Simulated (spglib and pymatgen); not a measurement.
Space group Pbca (No. 61); a = 5.4029 Å, b = 16.9491 Å, c = 5.4243 Å, α = 90.00°, β = 90.00°, γ = 90.00°

| atom | site | symmetry | x | y | z |
|---|---|---|---|---|---|
| Bi | 8c | 1 | 0.4941 | 0.1730 | 0.0224 |
| Mo | 4a | -1 | 0.0000 | 0.0000 | 0.0000 |
| O | 8c | 1 | 0.0133 | 0.1098 | 0.0744 |
| O | 8c | 1 | 0.2477 | 0.2511 | 0.2519 |
| O | 8c | 1 | 0.2086 | 0.4817 | 0.2068 |

Primitive lattice vectors (Å):
```
 5.4029   0.0000   0.0000
 0.0000  16.9491   0.0000
 0.0000   0.0000   5.4243
```

Q: Compute the reciprocal basis b1, b2, b3 (a_i·b_j = 2π δ_ij).

A: rows in 1/Å:
```
1.1629  0.0000  0.0000
0.0000  0.3707  0.0000
0.0000  0.0000  1.1583
```

Zone volume 0.4994 Å⁻³.

Q: How many irreducible k-points remain of a Γ-centred 8×3×8 mesh, with time reversal?

A: 50 of 192.

The structure is the DFT-relaxed one (GGA, GGA+U or r2SCAN) of Materials Project entry mp-555748. By spglib and pymatgen, symprec 0.01 Å.
